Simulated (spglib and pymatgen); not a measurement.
Te2Ru in Pa-3

Space group Pa-3 (No. 205); a = b = c = 6.4388 Å, α = β = γ = 90.00°

```json
[
 {"atom": "Te", "site": "8c", "symmetry": ".3.", "x": "0.3732", "y": "0.3732", "z": "0.3732"},
 {"atom": "Ru", "site": "4a", "symmetry": ".-3.", "x": "0.0000", "y": "0.0000", "z": "0.0000"}
]
```

Problem. List all atoms of the conventional cell.

Solution. 12 atoms, in fractional coordinates:

```csv
atom,x,y,z
Te,0.1268,0.6268,0.8732
Te,0.1268,0.8732,0.3732
Te,0.3732,0.1268,0.8732
Te,0.3732,0.3732,0.3732
Te,0.6268,0.6268,0.6268
Te,0.6268,0.8732,0.1268
Te,0.8732,0.1268,0.6268
Te,0.8732,0.3732,0.1268
Ru,0.0000,0.0000,0.0000
Ru,0.0000,0.5000,0.5000
Ru,0.5000,0.0000,0.5000
Ru,0.5000,0.5000,0.0000
```

Coordinates from mp-1848 of the Materials Project (computed, not measured). (spglib and pymatgen; tolerance 0.01 Å.)
